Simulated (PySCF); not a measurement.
Gas-phase reaction: SiH3I + Cl2 = ICl + SiH3Cl

Method: PySCF energies plus ideal-gas RRHO corrections (1 bar). † marks an energy on the PBE0/def2-TZVP geometry and frequencies. All species are closed-shell singlets. B3LYP is the form with VWN-RPA correlation. I: scalar-relativistic def2 core potential, no spin-orbit coupling.

ωB97M-V/def2-TZVP† gives ΔH°(298 K) = -108 kJ.

**Question.** What do ωB97X-V/def2-TZVP†, PBE/def2-TZVP†, B3LYP/def2-TZVP† give?

**Answer.** ωB97X-V/def2-TZVP†: -108 kJ; PBE/def2-TZVP†: -99 kJ; B3LYP/def2-TZVP†: -110 kJ. For scale, ΔH°(298 K) is -108 kJ at this level, -108 kJ at ωB97X-V/def2-TZVP†, and runs from -117 to -69 kJ over the 18 levels computed.
